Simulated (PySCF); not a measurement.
Gas-phase reaction: 4 NH2 ⇌ N2H2 + 2 NH3

Method: PySCF energies plus ideal-gas RRHO corrections (1 bar). The comparison is the NASA 1993 polynomial table, which mixes measured and estimated data. † marks an energy on the PBE0/def2-TZVP geometry and frequencies. Open shells (unrestricted): NH2 (multiplicity 2); the rest are closed-shell singlets. The table's entry may be an old estimate for NH2, N2H2 (not checked at source).

ωB97M-V/def2-TZVP† gives ΔH°(298 K) = -634.7 kJ.

Question: What does HF/def2-TZVP† give, and where does the table lie?

Answer: HF/def2-TZVP†: -303.4 kJ. Table: -636.6 kJ.
